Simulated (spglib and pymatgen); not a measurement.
# Zr3Al: a form to analyse

This cell was written in a non-standard basis with a shifted origin.

```
Zr3Al
1.0
   -5.75229    -2.23724     5.09840
   -3.08325    -5.68563    -4.71750
   -1.57311    -4.65796     1.20863
Al Zr
2 6
Direct
  0.19963   0.50404   0.61544
  0.86630   0.83738   0.11544
  0.70492   0.99876   0.61544
  0.87687   0.34266   0.59959
  0.70492   0.51461   0.09959
  0.36102   0.34266   0.11544
  0.18906   0.99876   0.13129
  0.36102   0.82681   0.63129
```

Find the space group, the conventional cell and the occupied Wyckoff positions.

Hexagonal, point group 6/mmm, Pearson symbol hP8; the primitive cell holds 8 atoms. Sites, in one of the equivalent choices of origin:

Space group P6₃/mmc (No. 194); a = b = 6.201 Å, c = 5.063 Å, α = β = 90.00°, γ = 120.00°

```tsv
atom	site	symmetry	x	y	z
Zr	6h	mm2	0.1720	0.3439	0.2500
Al	2d	-6m2	0.6667	0.3333	0.2500
```

The structure is the DFT-relaxed one (GGA, GGA+U or r2SCAN) of Materials Project entry mp-1188018. Worked out with spglib and pymatgen to 0.01 Å.
